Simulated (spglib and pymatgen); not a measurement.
Space group I4/mmm (No. 139); a = b = 3.7881 Å, c = 13.0811 Å, α = β = γ = 90.00°

| atom | site | symmetry | x | y | z |
|---|---|---|---|---|---|
| Pr | 4e | 4mm | 0.0000 | 0.0000 | 0.3622 |
| Cu | 2a | 4/mmm | 0.0000 | 0.0000 | 0.0000 |
| O | 4e | 4mm | 0.0000 | 0.0000 | 0.1839 |
| O | 4c | mmm. | 0.0000 | 0.5000 | 0.0000 |

All Pr atoms are moved by 0.15 Å along [111], the rest is kept.

Give the symmetry of the changed crystal and its independent sites.

Monoclinic, point group m (order 2, from 16), Pearson symbol mS14. Geometry alone; nothing is said of energy. Sites in one of the equivalent settings:

Space group Cm (No. 8); a = b = 5.357 Å, c = 7.068 Å, α = γ = 90.00°, β = 112.27°

| atom | site | symmetry | x | y | z |
|---|---|---|---|---|---|
| Pr | 2a | m | 0.3622 | 0.0000 | 0.7456 |
| Pr | 2a | m | 0.1378 | 0.5000 | 0.2969 |
| Cu | 2a | m | 0.0000 | 0.0000 | 0.0000 |
| O | 2a | m | 0.1839 | 0.0000 | 0.3677 |
| O | 2a | m | 0.3161 | 0.5000 | 0.6323 |
| O | 4b | 1 | 0.2500 | 0.2500 | 0.0000 |

Structure: Materials Project mp-10498, relaxed with DFT. (spglib and pymatgen; tolerance 0.01 Å.)
